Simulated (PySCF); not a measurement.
Gas-phase reaction: WF₆ + O₂ + HF ⇌ WF₅OH + F₂O

Energies from PySCF, thermal terms from the rigid-rotor harmonic-oscillator model, ideal gas at 1 bar. † marks an energy on the PBE0/def2-TZVP geometry and frequencies. MP2 freezes the core. Open shells (unrestricted): O₂ (multiplicity 3); the rest are closed-shell singlets. W: scalar-relativistic def2 core potential, no spin-orbit coupling. WF₅OH: computed as isolated molecules; such fragments, hydroxides, amides, oligomers or adducts are transient or little studied in the gas. MP2 isn't extrapolated to the basis-set limit.

MP2/def2-SVP† gives ΔH°(298 K) = 387 kJ.

### Question
What do r2SCAN/def2-TZVP†, LDA/def2-TZVP†, MP2/def2-TZVPP† give?

### Answer
r2SCAN/def2-TZVP†: 342 kJ; LDA/def2-TZVP†: 270 kJ; MP2/def2-TZVPP†: 369 kJ. For scale, ΔH°(298 K) is 387 kJ at this level, 333 kJ at ωB97M-V/def2-TZVP†, and runs from 9 to 476 kJ over the 17 levels computed.
